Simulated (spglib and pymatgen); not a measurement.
# CuI structure problem

This cell was written in a non-standard basis with a shifted origin.

```
CuI
1.0
    3.52319    -2.15708     6.52576
    1.04553    -5.40060     6.79128
   -0.27329    -0.32642    -6.53761
Cu I
2 2
Cartesian
  3.88354  -7.04868   7.49951
  3.49742  -4.18517   7.37267
  2.05553  -6.04947   2.64779
  1.52895  -3.35372  -0.83898
```

**Question.** Determine the space group and list the independent atoms.

**Answer.** Tetragonal, point group 4/mmm, Pearson symbol tP4; the primitive cell holds 4 atoms. Sites, in one of the equivalent choices of origin:

Space group P4/nmm, origin choice 1 (No. 129); a = b = 4.0902 Å, c = 6.5515 Å, α = β = γ = 90.00°

```csv
atom,site,symmetry,x,y,z
Cu,2a,-4m2,0.0000,0.0000,0.0000
I,2c,4mm,0.5000,0.0000,0.2570
```

Coordinates from mp-22863 of the Materials Project (computed, not measured). Worked out with spglib and pymatgen to 0.01 Å.
